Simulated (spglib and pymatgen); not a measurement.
Space group C2/c (No. 15); a = 6.773 Å, b = 8.643 Å, c = 7.187 Å, α = γ = 90.00°, β = 113.94°

```csv
atom,site,symmetry,x,y,z
Na,4e,2,0.0000,0.3308,0.2500
Mg,4a,-1,0.0000,0.0000,0.0000
S,4e,2,0.0000,0.6784,0.2500
O,8f,1,0.0943,0.2227,0.6359
O,8f,1,0.3307,0.0761,0.1044
F,4e,2,0.0000,0.0778,0.2500
```

Q: Decompose the zone-centre vibrations into irreducible representations and say which are IR or Raman active.

A: Point group 2/m, 16 atoms in the primitive cell, 48 modes. Γ = 9Ag + 12Bg + 12Au + 15Bu. Acoustic: Au + 2Bu. IR active: 11Au + 13Bu. Raman active: 9Ag + 12Bg. Silent: none. (Labels as in phonopy's character tables, standard setting.)

Coordinates from mp-864766 of the Materials Project (computed, not measured). (spglib and pymatgen; tolerance 0.01 Å.)
